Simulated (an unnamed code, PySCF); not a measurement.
Isomers of C3H6O: 1 is CC(C)=O, 2 is O(C=C)C; one conformer of each (the lowest of an xTB search), B3LYP-D3(BJ)/def2-TZVP minima.
Isomer 1 (charge 0, multiplicity 1):
```xyz
10

C     -1.268    -0.153     0.215
C     -0.012     0.637    -0.083
C      1.274    -0.154    -0.176
O     -0.036     1.836    -0.238
H     -1.433    -0.904    -0.562
H     -1.159    -0.692     1.159
H     -2.125     0.514     0.269
H      1.464    -0.673     0.767
H      1.190    -0.922    -0.949
H      2.105     0.510    -0.404
```
Isomer 2 (charge 0, multiplicity 1):
```xyz
10

C      1.37273     0.48169    -0.11585
C      0.81130    -0.72509    -0.13949
O     -0.49810    -1.03947    -0.01880
C     -1.40381     0.03866     0.15591
H      0.81550     1.39784     0.00923
H      2.44374     0.55951    -0.22717
H      1.39720    -1.62703    -0.26704
H     -2.39415    -0.40299     0.23281
H     -1.17583     0.59620     1.06899
H     -1.36858     0.72068    -0.69859
```

No zero-point or thermal terms.

Run with the unnamed code (Gaussian orbitals); PySCF for the dispersion terms. Values without a source in brackets are computed.

Question: Give the electronic energy of isomer 2 less that of isomer 1 at the level PBE-D4/def2-TZVPP.

Answer: 1.10 eV

The unnamed code is a quantum-chemistry and plane-wave program.
